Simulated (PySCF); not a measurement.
Gas-phase reaction: 3 WO3 + 3 F2 → 3 WO2F2 + O3

Method: PySCF energies (xtb for GFN2) plus ideal-gas RRHO corrections (1 bar). † marks an energy on the PBE0/def2-TZVP geometry and frequencies; other levels use their own. MP2 freezes the core. All species are closed-shell singlets. B3LYP is the form with VWN-RPA correlation. W: scalar-relativistic def2 core potential, no spin-orbit coupling. WO2F2: computed as isolated molecules; such fragments, hydroxides, amides, oligomers or adducts are transient or little studied in the gas. MP2 isn't extrapolated to the basis-set limit; its ΔH°(298 K) is -1856.2 kJ in def2-SVP and -1881.2 kJ in def2-TZVPP. The harmonic model lacks anharmonicity and excited electronic states, which grow with temperature; levels with a mode under 35 cm⁻¹ are left out. Strong static correlation: O3. Warning, point group unlike the PBE0 one: WO2F2 (GFN2-xTB).

| level | ΔE electronic, kJ | ΔH°(298 K), kJ | ΔS°(298 K), J/K | ΔG°(2500 K), kJ |
|---|---|---|---|---|
| B3LYP/def2-TZVP† | -1875 | -1864 | -272 | -1235 |
| BLYP/def2-TZVP† | -1813 | -1802 | -272 | -1173 |
| GFN2-xTB | -1973 | -1954 | -270 | -1313 |
| MP2/def2-SVP† | -1867 | -1856 | -272 | -1228 |
| MP2/def2-TZVPP† | -1892 | -1881 | -272 | -1253 |
| PBE/def2-SVP | -1865 | -1854 | -265 | -1244 |
| PBE/def2-TZVP† | -1841 | -1830 | -272 | -1202 |
| PBE0/def2-QZVP† | -1922 | -1911 | -272 | -1282 |
| PBE0/def2-SVP† | -1911 | -1900 | -272 | -1272 |
| LDA/def2-TZVP† | -1961 | -1950 | -272 | -1321 |
ΔH° is lowest at GFN2-xTB and highest at BLYP/def2-TZVP†. No reference value is set beside these.
